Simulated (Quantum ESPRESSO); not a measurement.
# An isovalent swap in KMgF$_{3}$: field gradients

Host, cell and atoms relaxed with PBE and no dispersion term (field gradients by a PBE PAW density (pw.x of a modified build of Quantum ESPRESSO, JTH datasets) with the all-electron reconstruction of Petrilli and co-workers, 22.5 Ha, k-mesh 6×6×6 through Γ):

```csv
site,site symmetry,Vzz (a.u.),η_Q,∣C_Q∣ (MHz)
K (atom 1),m-3m,0,–,0 (³⁹K)
Mg (atom 2),m-3m,0,–,0 (²⁵Mg)
"F (atoms 3, 4, 5)",4/mmm,0.520,0.00,–
```

Its cell: a = b = c = 4.075 Å, α = β = γ = 90.00°.

Changed cell (atom 3 is the new one; 25 Ha, k-mesh 6×6×6 through Γ):

```
KMgClF2
1.0
    4.15845     0.00000     0.00000
    0.00000     4.95439     0.00000
    0.00000     0.00000     4.15845
K Mg Cl F
1 1 1 2
Direct
  0.50000   0.50000   0.50000
  0.00000   0.00000   0.00000
  0.00000   0.50000   0.00000
  0.50000   0.00000   0.00000
  0.00000   0.00000   0.50000
```
The cell was made here from a computed Materials Project entry: one of 3 F replaced by Cl, cell and atoms relaxed (PBE without dispersion, pw.x of Quantum ESPRESSO, symmetry kept). The parent is KMgF3 in Pm-3m; whether this form has been observed was not checked. The swapped cell is a model, not a known phase. Stability against distortions was not tested.

Quadrupole moments taken as inputs (sizes, barn, from the tables of PySCF and pymatgen): ³⁹K 0.0585, ²⁵Mg 0.199, ³⁵Cl 0.0817.

Convention: |Vzz| is the largest principal value, η_Q = (Vxx − Vyy)/Vzz, |C_Q| = |eQVzz/h|. Cores are frozen. Against all-electron runs on small test molecules, this scheme's |Vzz| missed by +10 % on K, −3 to −9 % on Cl, −6 to +4 % (−29 % in KF) on F. Mg had no test against all-electron runs.

### Question
What do the sites of the changed cell show?

### Answer
```tsv
site	distance to atom 3 (Å)	Vzz (a.u.)	η_Q	∣C_Q∣ (MHz)
K (atom 1)	2.94	0.183	0.00	2.52
Mg (atom 2)	2.48	0.135	0.00	6.32
Cl (atom 3)	–	0.673	0.00	12.9
F (atoms 4, 5)	3.23	0.647	0.24	–
```
The swap repeats in every cell, so this is an ordered compound and not a dilute impurity.
